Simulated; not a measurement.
Potential energy surface of H2B, doublet: symmetric bend, bond length relaxed. Scanned: H-B-H angle. Other coordinates (B-H bond length) were minimised at PBE0/def2-TZVP.

NEVPT2/cc-pVTZ = SC NEVPT2 on CASSCF(5,6)/cc-pVTZ, frozen core; FCI/cc-pVTZ = full CI/cc-pVTZ, frozen core.

Energies relative to the lowest point of each profile, in kcal/mol:

```csv
a / °,NEVPT2/cc-pVTZ
170.18,6.9
161.77,5.5
149.11,2.6
138.01,0.6
129.23,0.0
120.63,0.6
107.58,4.4
98.43,9.4
91.03,15.0
80.09,26.4
71.88,37.4
60,57.6
```

Problem. Estimate the FCI/cc-pVTZ values at these points.

Solution. 170.18: 7.3; 161.77: 5.7; 149.11: 2.7; 138.01: 0.7; 129.23: 0.0; 120.63: 0.6; 107.58: 4.3; 98.43: 9.4; 91.03: 15.1; 80.09: 26.6; 71.88: 37.7; 60: 57.8 (kcal/mol).

The scan ran from 180.0 to 60.0; beyond the range shown the relaxed coordinates jump or full CI changes its symmetry label.
